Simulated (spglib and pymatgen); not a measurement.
Space group I4/mmm (No. 139); a = b = 4.1807 Å, c = 7.5923 Å, α = β = γ = 90.00°

```tsv
atom	site	symmetry	x	y	z
Tl	2a	4/mmm	0.0000	0.0000	0.0000
Pd	2b	4/mmm	0.0000	0.0000	0.5000
Pd	4d	-4m2	0.0000	0.5000	0.2500
```

Q: Which lines does a powder of this crystal give with Cu Kα radiation (λ = 1.54184 Å)?

A: Simulated powder pattern, Cu Kα, λ = 1.54184 Å (kinematic, ideal powder, no thermal factors, no anomalous dispersion; the 30 strongest lines at most, above 1 %, up to 2θ = 90°):

```tsv
2θ (°)	I/Imax (%)	hkl
23.43	2.5	(002)
24.30	9.3	(101)
30.23	2.8	(110)
38.60	100	(112)
41.72	2.6	(103)
43.28	36	(200)
47.93	13	(004)
49.80	1.6	(202)
50.26	3.2	(211)
57.72	1.1	(114)
61.68	1.8	(213)
62.87	12	(220)
66.54	19	(204)
76.26	26	(312)
82.76	11	(224)
83.01	11	(116)
```

Structure: Materials Project mp-571030, relaxed with DFT. By spglib and pymatgen, symprec 0.01 Å.
